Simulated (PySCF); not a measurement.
Gas-phase reaction: 6 AsH2 = 4 AsH3 + As2

Computed with PySCF and rigid-rotor harmonic-oscillator thermochemistry at 1 bar. † marks an energy on the PBE0/def2-TZVP geometry and frequencies; other levels use their own. CCSD(T) freezes the core. 6-31G* has spherical d functions here. Open shells (unrestricted): AsH2 (multiplicity 2); the rest are closed-shell singlets. B3LYP is the form with VWN-RPA correlation. As: all electrons, no relativistic terms. AsH2: computed as isolated molecules; such fragments, hydroxides, amides, oligomers or adducts are transient or little studied in the gas. CCSD(T) isn't extrapolated to the basis-set limit; its ΔH°(298 K) is -466.5 kJ in def2-SVP and -496.5 kJ in def2-TZVPP. The harmonic model lacks anharmonicity and excited electronic states, which grow with temperature; levels with a mode under 35 cm⁻¹ are left out.

ΔH° and ΔS° at 298 K: B3LYP/6-31G* -460 kJ, -220 J/K; BLYP/def2-TZVP† -484 kJ, -220 J/K; CCSD(T)/def2-SVP† -466 kJ, -220 J/K; HF/def2-TZVP† -175 kJ, -220 J/K.

Task: With the heat capacities included, give log10 K (1 bar) at 500, 1400, 1600, 2000, 2500 K from B3LYP/6-31G*, BLYP/def2-TZVP†, CCSD(T)/def2-SVP†, HF/def2-TZVP†.

Result: 
```
T (K)  B3LYP/6-31G*  BLYP/def2-TZVP†  CCSD(T)/def2-SVP†  HF/def2-TZVP†
-----  ------------  ---------------  -----------------  -------------
500            36.5             39.0               37.2            6.7
1400            5.5              6.4                5.8           -5.1
1600            3.4              4.2                3.7           -5.9
2000            0.5              1.1                0.7           -6.9
2500           -1.8             -1.3               -1.6           -7.7
```
